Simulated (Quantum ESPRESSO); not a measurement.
Quantum ESPRESSO run on GaP (F-43m, 2 atoms in the cell): self-consistent single point

Method: PBEsol, PseudoDojo standard norm-conserving (PBESOL) pseudopotentials (plane waves; Quantum ESPRESSO 7.5).

This input was run:

```fortran
&control
 calculation = 'scf'
 outdir = './tmp/'
 pseudo_dir = './'
 tprnfor = .true.
 tstress = .true.
/
&system
 ibrav = 0
 nat = 2
 ntyp = 2
 ecutwfc = 80
 occupations = 'smearing'
 smearing = 'gaussian'
 degauss = 0.00147
/
&electrons
 conv_thr = 1.0d-9
 mixing_beta = 0.3
/
ATOMIC_SPECIES
Ga    69.7230  Ga.upf
P     30.9738  P.upf
ATOMIC_POSITIONS crystal
Ga    0.0000000000    0.0000000000    0.0000000000
P     0.2500000000    0.2500000000    0.2500000000
K_POINTS automatic
9 9 9  0 0 0
CELL_PARAMETERS angstrom
   0.0000000000     2.7070020000     2.7070020000
   2.7070020000     0.0000000000     2.7070020000
   2.7070020000     2.7070020000     0.0000000000
```

Output, abridged:

```
     Message from routine setup:
     using ibrav=0 with symmetry is DISCOURAGED, use correct ibrav instead
     G-vector sticks info
     --------------------
     sticks:   dense  smooth     PW     G-vecs:    dense   smooth      PW
     Sum        1159    1159    349                25893    25893    4111

     bravais-lattice index     =            0
     lattice parameter (alat)  =       7.2344  a.u.
     unit-cell volume          =     267.7271 (a.u.)^3
     number of atoms/cell      =            2
     number of atomic types    =            2
     number of electrons       =        18.00
     number of Kohn-Sham states=           13
     kinetic-energy cutoff     =      80.0000  Ry
     charge density cutoff     =     320.0000  Ry
     scf convergence threshold =      1.0E-09
     mixing beta               =       0.3000
     number of iterations used =            8  plain     mixing
     Exchange-correlation= PBESOL
                           (   1   4  10   8   0   0   0)

     crystal axes: (cart. coord. in units of alat)
               a(1) = (   0.000000   0.707107   0.707107 )
               a(2) = (   0.707107   0.000000   0.707107 )
               a(3) = (   0.707107   0.707107   0.000000 )

     reciprocal axes: (cart. coord. in units 2 pi/alat)
               b(1) = ( -0.707107  0.707107  0.707107 )
               b(2) = (  0.707107 -0.707107  0.707107 )
               b(3) = (  0.707107  0.707107 -0.707107 )

     ./Ga.upf
     Pseudo is Norm-conserving + core correction, Zval = 13.0
     Using radial grid of 1902 points,  6 beta functions with:

     ./P.upf
     Pseudo is Norm-conserving + core correction, Zval =  5.0
     Using radial grid of 1298 points,  6 beta functions with:

     atomic species   valence    mass     pseudopotential
     Ga               13.00    69.72300     Ga( 1.00)
     P                 5.00    30.97380     P ( 1.00)

     24 Sym. Ops. (no inversion) found

   Cartesian axes

     site n.     atom                  positions (alat units)
         1        Ga     tau(   1) = (   0.0000000   0.0000000   0.0000000  )
         2        P      tau(   2) = (   0.3535534   0.3535534   0.3535534  )

     number of k points=    35  Gaussian smearing, width (Ry)=  0.0015
                       cart. coord. in units 2pi/alat
        k(    1) = (   0.0000000   0.0000000   0.0000000), wk =   0.0027435
        k(    2) = (   0.0785674   0.0785674  -0.0785674), wk =   0.0219479
        k(    3) = (   0.1571348   0.1571348  -0.1571348), wk =   0.0219479
   [... 32 lines left out ...]

     Dense  grid:    25893 G-vectors     FFT dimensions: (  45,  45,  45)

     Initial potential from superposition of free atoms

     starting charge      17.9974, renormalised to      18.0000

     Self-consistent Calculation

     iteration #  1     ecut=    80.00 Ry     beta= 0.30
     Davidson diagonalization with overlap
     ethr =  1.00E-02,  avg # of iterations =  4.6

     Threshold (ethr) on eigenvalues was too large:
     Diagonalizing with lowered threshold

     Davidson diagonalization with overlap
     ethr =  3.75E-04,  avg # of iterations =  2.7

     total energy              =    -166.60425009 Ry
     estimated scf accuracy    <       0.06821013 Ry

     iteration #  2     ecut=    80.00 Ry     beta= 0.30
     Davidson diagonalization with overlap
     ethr =  3.79E-04,  avg # of iterations =  1.0

     total energy              =    -166.60290495 Ry
     estimated scf accuracy    <       0.01705935 Ry

     iteration #  3     ecut=    80.00 Ry     beta= 0.30
     Davidson diagonalization with overlap
     ethr =  9.48E-05,  avg # of iterations =  2.2

     total energy              =    -166.60421374 Ry
     estimated scf accuracy    <       0.00241207 Ry

   [... 8 blocks of this kind left out ...]

     iteration # 12     ecut=    80.00 Ry     beta= 0.30
     Davidson diagonalization with overlap
     ethr =  1.49E-11,  avg # of iterations =  1.0

     total energy              =    -166.60435363 Ry
     estimated scf accuracy    <          1.7E-09 Ry

     iteration # 13     ecut=    80.00 Ry     beta= 0.30
     Davidson diagonalization with overlap
     ethr =  9.68E-12,  avg # of iterations =  2.0

     End of self-consistent calculation

          k = 0.0000 0.0000 0.0000 (  3287 PWs)   bands (ev):

    -6.8238  -6.8238  -6.8238  -6.7183  -6.7183  -4.8869   7.7878   7.7878
     7.7878   9.6891  11.6083  11.6083  11.6083

          k = 0.0786 0.0786-0.0786 (  3227 PWs)   bands (ev):

    -6.8360  -6.8198  -6.8198  -6.7184  -6.7184  -4.7215   6.3844   7.5922
     7.5922  10.2596  11.9039  11.9039  12.0656

   [... 33 blocks of this kind left out ...]

     the Fermi energy is     8.6663 ev

!    total energy              =    -166.60435363 Ry
     estimated scf accuracy    <          1.8E-10 Ry
     smearing contrib. (-TS)   =      -0.00000000 Ry
     internal energy E=F+TS    =    -166.60435363 Ry

     The total energy is F=E-TS. E is the sum of the following terms:
     one-electron contribution =     -75.76215961 Ry
     hartree contribution      =      51.82992910 Ry
     xc contribution           =     -45.54414003 Ry
     ewald contribution        =     -97.12798310 Ry

     convergence has been achieved in  13 iterations

     Forces acting on atoms (cartesian axes, Ry/au):

     atom    1 type  1   force =     0.00000000    0.00000000   -0.00000000
     atom    2 type  2   force =    -0.00000000   -0.00000000   -0.00000000

     Total force =     0.000000     Total SCF correction =     0.000000

          total   stress  (Ry/bohr**3)                   (kbar)     P=       12.22
   0.00008307  -0.00000000   0.00000000           12.22       -0.00        0.00
  -0.00000000   0.00008307  -0.00000000           -0.00       12.22       -0.00
   0.00000000  -0.00000000   0.00008307            0.00       -0.00       12.22

   JOB DONE.
```

The run converged in 13 iterations.

The starting cell comes from a database of computed structures (which also holds hypothetical and non-ambient phases and stackings), without a prior relaxation at this level. Its lattice was rescaled by a random factor within 2.5 % of one.

Cost on one core of a shared machine: roughly 40 s.
